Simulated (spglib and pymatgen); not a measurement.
```cif
data_Ba8O24Pr4Sb4
_chemical_formula_sum 'Ba8 Pr4 Sb4 O24'
_space_group_name_H-M_alt 'Fm-3m'
_space_group_IT_number 225
_space_group_name_Hall '-F 4 2 3'
_cell_length_a 8.71233
_cell_length_b 8.71233
_cell_length_c 8.71233
_cell_angle_alpha 90.000
_cell_angle_beta 90.000
_cell_angle_gamma 90.000
loop_
_atom_site_label
_atom_site_type_symbol
_atom_site_symmetry_multiplicity
_atom_site_Wyckoff_symbol
_atom_site_fract_x
_atom_site_fract_y
_atom_site_fract_z
_atom_site_occupancy
Ba1 Ba 8 c 0.25000 0.25000 0.25000 1
Pr1 Pr 4 b 0.50000 0.50000 0.50000 1
Sb1 Sb 4 a 0.00000 0.00000 0.00000 1
O1 O 24 e 0.00000 0.00000 0.23145 1
```

With the formal charges Ba +2, Pr +3, Sb +5, O -2, give the electrostatic site potentials and the Ewald energy per formula unit.

Ewald energy -343.05 eV per Ba2PrSbO6 (-33099 kJ/mol). Potentials: Ba (8c) -17.75 V, Pr (4b) -31.01 V, Sb (4a) -51.76 V, O (24e) 21.94 V (zero of potential: the cell average). This is the point-charge term alone, without repulsion, polarisation or covalency.

The structure is the DFT-relaxed one (GGA, GGA+U or r2SCAN) of Materials Project entry mp-10731. (spglib and pymatgen; tolerance 0.01 Å.)
